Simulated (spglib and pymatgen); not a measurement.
Space group I4/mcm (No. 140); a = b = 6.253 Å, c = 11.619 Å, α = β = γ = 90.00°

```tsv
atom	site	symmetry	x	y	z
Ta	16l	..m	0.1658	0.3342	0.1373
Ta	4c	4/m..	0.0000	0.0000	0.0000
Ge	4a	422	0.0000	0.0000	0.2500
B	8h	m.2m	0.3802	0.1198	0.0000
```

Question: List the spots of the zero-order Laue zone for the beam along [001].

Answer: one of each Friedel pair, out to 0.68 1/Å (kinematic intensities, thin crystal, no double diffraction; above 0.5 % of the strongest):

| hkl | g (1/Å) | d (Å) | I (%) |
|---|---|---|---|
| 110 | 0.226 | 4.422 | 2.2 |
| 1 -1 0 | 0.226 | 4.422 | 2.2 |
| 200 | 0.320 | 3.127 | 1.8 |
| 020 | 0.320 | 3.127 | 1.8 |
| 220 | 0.452 | 2.211 | 55 |
| 2 -2 0 | 0.452 | 2.211 | 55 |
| 310 | 0.506 | 1.977 | 100 |
| 3 -1 0 | 0.506 | 1.977 | 100 |
| 130 | 0.506 | 1.977 | 100 |
| 1 -3 0 | 0.506 | 1.977 | 100 |
| 400 | 0.640 | 1.563 | 3.4 |
| 040 | 0.640 | 1.563 | 3.4 |
| 330 | 0.678 | 1.474 | 28 |
| 3 -3 0 | 0.678 | 1.474 | 28 |

Structure: Materials Project mp-1105309, relaxed with DFT. By spglib and pymatgen, symprec 0.01 Å.
